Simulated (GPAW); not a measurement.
# Mg/Pd(100) in an electric field

How does Mg/Pd(100) screen a perpendicular field?

Calculated with GPAW 26.7.0; GPAW, PAW setups; slab in vacuum, relaxation, in the first sound run; inputs show where later runs differ.

### Step 1. The structure

The cell holds 5 atoms: 4 Pd and 1 Mg. Its edges and angles: a = 2.751 Å, b = 2.751 Å, c = 24.040 Å, α = 90.0°, β = 90.0°, γ = 90.0°. Vacuum lies along c.

### Step 2. Relaxing the atoms

Forces are removed first; all later runs use this geometry. The lowest 2 atoms are held at bulk positions and keep their forces.

run.py

```python
import json
import numpy as np
from ase import Atoms
from ase.constraints import FixAtoms
from ase.optimize import BFGS
from gpaw import GPAW, PW

slab = Atoms(
    ['Pd', 'Pd', 'Pd', 'Pd', 'Mg'],
    positions=[
        [1.37532, 1.37532, 8.00000],
        [0.00000, 0.00000, 9.94500],
        [1.37532, 1.37532, 11.89000],
        [0.00000, 0.00000, 13.83500],
        [1.37532, 1.37532, 16.03967]],
    cell=[[2.75065, 0.0, 0.0], [0.0, 2.75065, 0.0], [0.0, 0.0, 24.03967]],
    pbc=[True, True, False])

slab.calc = GPAW(mode=PW(400), xc='PBE', kpts={'size': (11, 11, 1), 'gamma': True},
                 occupations={'name': 'fermi-dirac', 'width': 0.1}, nbands='200%',
                 convergence={'density': 1e-05}, maxiter=200,
                 poissonsolver={'dipolelayer': 'xy'},
                 symmetry={'tolerance': 1e-3, 'extra_ids': [1, 1, 0, 0, 0]}, txt='slab.txt')
result = {}
slab.set_constraint(FixAtoms([0, 1]))
path = []
opt = BFGS(slab, maxstep=0.2)
opt.attach(lambda: path.append((slab.get_potential_energy(), slab.positions.tolist(), slab.get_forces().tolist())))
result['relaxed'] = bool(opt.run(fmax=0.03, steps=40))
result['path'] = path
energy = slab.get_potential_energy()
fermi = slab.calc.get_fermi_level()
v = slab.calc.get_electrostatic_potential().mean((0, 1)) - fermi
n = slab.calc.get_pseudo_density().mean((0, 1))
L = slab.cell[2, 2]
z = np.arange(len(v)) * L / len(v)
low, high = slab.positions[:, 2].min(), slab.positions[:, 2].max()
below, above = np.interp([low - 5.8, high + 5.8], z, v)
slopes = [np.interp(x, z, np.gradient(v, z)) for x in (low - 5.8, high + 5.8)]
eps = np.array([[slab.calc.get_eigenvalues(k, s) for k in range(len(slab.calc.get_ibz_k_points()))]
                for s in range(slab.calc.get_number_of_spins())]) - fermi
top, bottom = eps[eps < 0].max(), eps[eps > 0].min()
dipole = slab.get_dipole_moment()[2]
print(f'energy {energy:.4f} eV, Fermi level {fermi:.4f} eV, dipole {dipole:.5f} e A')
print(f'potential 5.8 A off the faces, from the Fermi level: lower {below:.4f} eV, upper {above:.4f} eV')
print(f'slope of the potential there: lower {slopes[0]:.5f}, upper {slopes[1]:.5f} eV/A')
print(f'nearest levels on the mesh: {top:.4f} and {bottom:.4f} eV')
print('magnetic moment', round(slab.get_magnetic_moment(), 3))
result.update(energy=energy, fermi=fermi, dipole=dipole, below=below, above=above, slopes=slopes, edges=[top, bottom],
              z=z.tolist(), v=v.tolist(), n=n.tolist(), positions=slab.positions.tolist(),
              forces=slab.get_forces(apply_constraint=False).tolist(), moments=slab.get_magnetic_moments().tolist())
json.dump(result, open('result.json', 'w'))
```

Command:

```sh
$ OMP_NUM_THREADS=1 OPENBLAS_NUM_THREADS=1 python run.py
```

The program printed:

```text
Step          Energy          fmax
BFGS:    0      -16.319707        1.363520
BFGS:    1      -16.355184        1.226168
BFGS:    2      -16.528661        0.708755
BFGS:    3      -16.536046        0.589724
BFGS:    4      -16.549259        0.307949
BFGS:    5      -16.558099        0.101945
BFGS:    6      -16.559557        0.020140
energy -16.4483 eV, Fermi level 1.0499 eV, dipole 0.05353 e A
potential 5.8 A off the faces, from the Fermi level: lower 5.0933 eV, upper 3.8107 eV
slope of the potential there: lower -0.00003, upper 0.00037 eV/A
nearest levels on the mesh: -0.0005 and 0.0068 eV
magnetic moment 0.0
```

It took 32 min on 1 thread of Arm Neoverse N1, shared host; peak memory 0.26 GiB.

The steps of the relaxation:

```
step  energy less that of the first step (eV)  largest force (eV/Å)
   1                                   0.0000                1.3635
   2                                  -0.0364                1.2262
   3                                  -0.2183                0.7088
   4                                  -0.2252                0.5897
   5                                  -0.2381                0.3079
   6                                  -0.2474                0.1019
   7                                  -0.2494                0.0201
```

The atoms that moved most (Å):

```
atom     dx     dy      dz  length
 Pd4  0.000  0.000   0.208   0.208
 Mg5  0.000  0.000  -0.167   0.167
 Pd3  0.000  0.000   0.080   0.080
```

The relaxed structure:

```xyz
5
Lattice="2.7506 0.0000 0.0000 0.0000 2.7506 0.0000 0.0000 0.0000 24.0397" Properties=species:S:1:pos:R:3
Pd    1.3753    1.3753    8.0000
Pd    0.0000    0.0000    9.9450
Pd    1.3753    1.3753   11.9700
Pd    0.0000    0.0000   14.0429
Mg    1.3753    1.3753   15.8724
```

This step gave:

```
dipole along the normal                    : 0.05353 e·Å
levels nearest the Fermi level on the mesh : -5.17e-4, 0.006832 eV from the Fermi level
upper work function                        : 3.811 eV
lower work function                        : 5.093 eV
```

The electrostatic potential energy of an electron (without an applied field's), less the Fermi level, planar mean oscillates, so the rows of the table below give means over windows of 2.04 Å about each position, cut where the curve ends. Its maxima inside the range that stand out by 2 % of the span (Å: eV): 2.3: 5.09, 9.0: -1.11, 10.9: -0.465, 13.0: -0.235, 15.0: -2.66. Its minima: 8.0: -19.2, 10.0: -19.4, 12.0: -19.3, 14.1: -19.7, 15.9: -12.0.

Electrostatic potential energy of an electron (without an applied field's), less the Fermi level, planar mean against z; means over each step:

z (Å), electrostatic potential energy of an electron (without an applied field's), less the Fermi level, planar mean (eV) and a bar from the least value:
```
     1.02        5.0 ##############################
     3.06        5.1 ##############################
     5.10        5.0 ##############################
     7.14       -3.9 ############
     9.18       -9.7 
    11.22       -9.0 #
    13.26       -8.7 ##
    15.30       -7.9 ####
    17.34        0.9 #####################
    19.38        3.8 ###########################
    21.42        3.8 ###########################
    23.46        3.9 ###########################
```

Table of pseudo valence density, planar mean by z:

```
z (Å)  pseudo valence density, planar mean (e/Å³)
 0.00                                           0
 0.64                                           0
 1.29                                           0
 1.93                                           0
 2.58                                           0
 3.22                                      5.7e-6
 3.86                                      3.0e-5
 4.51                                      1.6e-4
 5.15                                      8.8e-4
 5.80                                     0.00489
 6.44                                      0.0285
 7.08                                       0.196
 7.73                                        1.59
 8.37                                        1.18
 9.01                                       0.355
 9.66                                        1.54
10.30                                        1.23
10.95                                       0.313
11.59                                        1.14
12.23                                        1.64
12.88                                       0.308
13.52                                       0.700
14.17                                        2.22
14.81                                       0.393
15.45                                       0.535
16.10                                        1.20
16.74                                      0.0798
17.39                                      0.0319
18.03                                      0.0101
18.67                                     0.00271
19.32                                      6.9e-4
19.96                                      1.7e-4
20.61                                      4.1e-5
21.25                                      1.0e-5
21.89                                      2.6e-6
22.54                                           0
23.18                                           0
23.82                                           0
```

The relaxation lowered the energy of the cell by 0.249 eV (energies extrapolated to zero smearing; the optimiser's log prints free energies). The largest force left on a free atom is 0.020 eV/Å.

### Step 3. The slab's potential

With the geometry fixed, the planar mean of the potential gives the vacuum level on each side.

This step: GPAW, PAW setups; slab in vacuum (GPAW 26.7.0).

Changes to run.py since step 2:

```diff
@@ -3,4 +3,2 @@
 from ase import Atoms
-from ase.constraints import FixAtoms
-from ase.optimize import BFGS
 from gpaw import GPAW, PW
@@ -12,5 +10,5 @@
         [0.00000, 0.00000, 9.94500],
-        [1.37532, 1.37532, 11.89000],
-        [0.00000, 0.00000, 13.83500],
-        [1.37532, 1.37532, 16.03967]],
+        [1.37532, 1.37532, 11.97002],
+        [-0.00000, 0.00000, 14.04288],
+        [1.37532, 1.37532, 15.87243]],
     cell=[[2.75065, 0.0, 0.0], [0.0, 2.75065, 0.0], [0.0, 0.0, 24.03967]],
@@ -22,10 +20,4 @@
                  poissonsolver={'dipolelayer': 'xy'},
-                 symmetry={'tolerance': 1e-3, 'extra_ids': [1, 1, 0, 0, 0]}, txt='slab.txt')
+                 symmetry={'tolerance': 1e-3}, txt='slab.txt')
 result = {}
-slab.set_constraint(FixAtoms([0, 1]))
-path = []
-opt = BFGS(slab, maxstep=0.2)
-opt.attach(lambda: path.append((slab.get_potential_energy(), slab.positions.tolist(), slab.get_forces().tolist())))
-result['relaxed'] = bool(opt.run(fmax=0.03, steps=40))
-result['path'] = path
 energy = slab.get_potential_energy()
```

The program printed:

```text
energy -16.4483 eV, Fermi level 1.0500 eV, dipole 0.05361 e A
potential 5.8 A off the faces, from the Fermi level: lower 5.0931 eV, upper 3.8107 eV
slope of the potential there: lower -0.00002, upper 0.00035 eV/A
nearest levels on the mesh: -0.0005 and 0.0068 eV
magnetic moment 0.0
```

Run time: 5.7 min. Hardware: 1 thread; peak memory 0.26 GiB.

Numbers from this step:

* dipole along the normal: 0.05361 e·Å
* levels nearest the Fermi level on the mesh: -5.31e-4, 0.006807 eV from the Fermi level

The electrostatic potential energy of an electron (without an applied field's), less the Fermi level, planar mean oscillates, so the rows of the table below give means over windows of 2.04 Å about each position, cut where the curve ends. Its maxima inside the range that stand out by 2 % of the span (Å: eV): 2.5: 5.09, 9.0: -1.11, 10.9: -0.465, 13.0: -0.235, 15.0: -2.66. Its minima: 8.0: -19.2, 10.0: -19.4, 12.0: -19.3, 14.1: -19.7, 15.9: -12.0.

Table of electrostatic potential energy of an electron (without an applied field's), less the Fermi level, planar mean by z; means over each step:

```
z (Å)  electrostatic potential energy of an electron (without an applied field's), less the Fermi level, planar mean (eV)
 1.02                                                                                                                5.03
 3.06                                                                                                                5.09
 5.10                                                                                                                5.04
 7.14                                                                                                               -3.90
 9.18                                                                                                               -9.68
11.22                                                                                                               -8.95
13.26                                                                                                               -8.66
15.30                                                                                                               -7.86
17.34                                                                                                               0.900
19.38                                                                                                                3.76
21.42                                                                                                                3.81
23.46                                                                                                                3.85
```

The pseudo valence density, planar mean oscillates, so the rows of the table below give means over windows of 1.93 Å about each position, cut where the curve ends. Its maxima inside the range that stand out by 2 % of the span (Å: e/Å³): 7.9: 2.36, 9.9: 2.34, 12.0: 2.37, 14.0: 2.31, 15.9: 1.84. Its minima: 9.0: 0.355, 10.9: 0.313, 13.1: 0.296, 15.2: 0.265.

Pseudo valence density, planar mean against z; means over each step:

z (Å), pseudo valence density, planar mean (e/Å³) and a bar:
```
     2.90       0.00 
     4.83       0.00 
     6.76       0.25 #######
     8.69       1.08 ##############################
    10.62       1.03 #############################
    12.55       1.03 #############################
    14.48       1.06 #############################
    16.41       0.60 #################
    18.34       0.01 
    20.27       0.00
```

Force by atom:

```
atom  x (eV/Å)  y (eV/Å)  z (eV/Å)   size
 Pd1     0.000     0.000    -0.200  0.200
 Pd2     0.000     0.000     0.208  0.208
 Pd3     0.000     0.000    -0.012  0.012
 Pd4     0.000     0.000     0.021  0.021
 Mg5     0.000     0.000    -0.016  0.016
```

The potential is flat to 3.5e-4 eV/Å where it is read, so the vacuum is wide enough.

### Step 4. In a field

A uniform field along the normal polarises the slab; the atoms stay fixed, so this is the electronic response alone.

Changes to run.py since step 3:

```diff
@@ -4,2 +4,3 @@
 from gpaw import GPAW, PW
+from gpaw.external import ConstantElectricField
 
@@ -20,2 +21,3 @@
                  poissonsolver={'dipolelayer': 'xy'},
+                 external=ConstantElectricField(-0.2, [0, 0, 1]),
                  symmetry={'tolerance': 1e-3}, txt='slab.txt')
```

The program printed:

```text
energy -16.4470 eV, Fermi level 1.0238 eV, dipole -0.04342 e A
potential 5.8 A off the faces, from the Fermi level: lower 3.9829 eV, upper 5.0209 eV
slope of the potential there: lower 0.00007, upper 0.00062 eV/A
nearest levels on the mesh: -0.0000 and 0.0076 eV
magnetic moment 0.0
```

Elapsed: 17 min, on 1 thread; peak memory 0.49 GiB.

This step gave:

* dipole along the normal: -0.04342 e·Å
* levels nearest the Fermi level on the mesh: -2.90e-5, 0.007604 eV from the Fermi level
* potential below the slab, the applied field's own ramp left out: 3.983 eV from the Fermi level
* potential above the slab, the applied field's own ramp left out: 5.021 eV from the Fermi level

The electrostatic potential energy of an electron (without an applied field's), less the Fermi level, planar mean oscillates, so the rows of the table below give means over windows of 2.04 Å about each position, cut where the curve ends. Its maxima inside the range that stand out by 2 % of the span (Å: eV): 9.0: -1.70, 10.9: -0.680, 13.0: -0.0417, 15.0: -2.05. Its minima: 8.0: -19.9, 10.0: -19.8, 12.0: -19.3, 14.1: -19.3, 15.9: -11.2.

Table of electrostatic potential energy of an electron (without an applied field's), less the Fermi level, planar mean by z; means over each step:

z (Å), electrostatic potential energy of an electron (without an applied field's), less the Fermi level, planar mean (eV) and a bar from the least value:
```
     1.02        4.0 ############################
     3.06        4.0 ############################
     5.10        3.9 ############################
     7.14       -4.9 ###########
     9.18      -10.2 
    11.22       -9.1 ##
    13.26       -8.4 ####
    15.30       -7.2 ######
    17.34        2.0 ########################
    19.38        5.0 ##############################
    21.42        5.0 ##############################
    23.46        5.0 ##############################
```

Force by atom:

```
atom  x (eV/Å)  y (eV/Å)  z (eV/Å)   size
 Pd1     0.000     0.000    -0.202  0.202
 Pd2     0.000     0.000     0.209  0.209
 Pd3     0.000     0.000    -0.010  0.010
 Pd4     0.000     0.000     0.012  0.012
 Mg5     0.000     0.000    -0.008  0.008
```

The dipole is now -0.0434 e Å, against 0.054 in the run without a field.

### Step 5. In a field

Changes to run.py since step 4:

```diff
@@ -21,3 +21,3 @@
                  poissonsolver={'dipolelayer': 'xy'},
-                 external=ConstantElectricField(-0.2, [0, 0, 1]),
+                 external=ConstantElectricField(-0.1, [0, 0, 1]),
                  symmetry={'tolerance': 1e-3}, txt='slab.txt')
```

The program printed:

```text
energy -16.4452 eV, Fermi level 1.0376 eV, dipole 0.00519 e A
potential 5.8 A off the faces, from the Fermi level: lower 4.5377 eV, upper 4.4134 eV
slope of the potential there: lower -0.00006, upper 0.00046 eV/A
nearest levels on the mesh: -0.0003 and 0.0072 eV
magnetic moment 0.0
```

Elapsed: 17 min, on 1 thread; peak memory 0.48 GiB.

This step gave:

| Quantity | Value |
| --- | --- |
| dipole along the normal | 0.005187 e·Å |
| levels nearest the Fermi level on the mesh | -2.89e-4, 0.007176 eV from the Fermi level |
| potential below the slab, the applied field's own ramp left out | 4.538 eV from the Fermi level |
| potential above the slab, the applied field's own ramp left out | 4.413 eV from the Fermi level |

The electrostatic potential energy of an electron (without an applied field's), less the Fermi level, planar mean oscillates, so the rows of the table below give means over windows of 2.04 Å about each position, cut where the curve ends. Its maxima inside the range that stand out by 2 % of the span (Å: eV): 9.0: -1.41, 10.9: -0.573, 13.0: -0.138, 15.0: -2.36. Its minima: 8.0: -19.6, 10.0: -19.6, 12.0: -19.3, 14.1: -19.5, 15.9: -11.6.

The electrostatic potential energy of an electron (without an applied field's), less the Fermi level, planar mean by z; means over each step:

```
z (Å)  electrostatic potential energy of an electron (without an applied field's), less the Fermi level, planar mean (eV)
 1.02                                                                                                                4.53
 3.06                                                                                                                4.54
 5.10                                                                                                                4.49
 7.14                                                                                                               -4.38
 9.18                                                                                                               -9.96
11.22                                                                                                               -9.03
13.26                                                                                                               -8.54
15.30                                                                                                               -7.53
17.34                                                                                                                1.43
19.38                                                                                                                4.36
21.42                                                                                                                4.41
23.46                                                                                                                4.42
```

Force by atom:

```
atom  x (eV/Å)  y (eV/Å)  z (eV/Å)   size
 Pd1     0.000     0.000    -0.200  0.200
 Pd2     0.000     0.000     0.209  0.209
 Pd3     0.000     0.000    -0.012  0.012
 Pd4     0.000     0.000     0.017  0.017
 Mg5     0.000     0.000    -0.012  0.012
```

The dipole is now 0.00519 e Å, against 0.054 in the run without a field.

### Step 6. Field on

Changes to run.py since step 5:

```diff
@@ -21,3 +21,3 @@
                  poissonsolver={'dipolelayer': 'xy'},
-                 external=ConstantElectricField(-0.1, [0, 0, 1]),
+                 external=ConstantElectricField(-0.05, [0, 0, 1]),
                  symmetry={'tolerance': 1e-3}, txt='slab.txt')
```

The program printed:

```text
energy -16.4461 eV, Fermi level 1.0442 eV, dipole 0.02946 e A
potential 5.8 A off the faces, from the Fermi level: lower 4.8154 eV, upper 4.1105 eV
slope of the potential there: lower -0.00003, upper 0.00040 eV/A
nearest levels on the mesh: -0.0003 and 0.0071 eV
magnetic moment 0.0
```

The job ended after 17 min (1 thread; peak memory 0.48 GiB).

[end of part 1 of 2]

[Logs are printed without paths, hosts, clocks, repeated set-up lines and the standing remarks that a program may print on its own settings, such as how far it seeks lower states.]

[Hosts, paths, dates, database ids (printed as entryN), source tags and the programs' standing remarks are cut or masked in the printed files.]
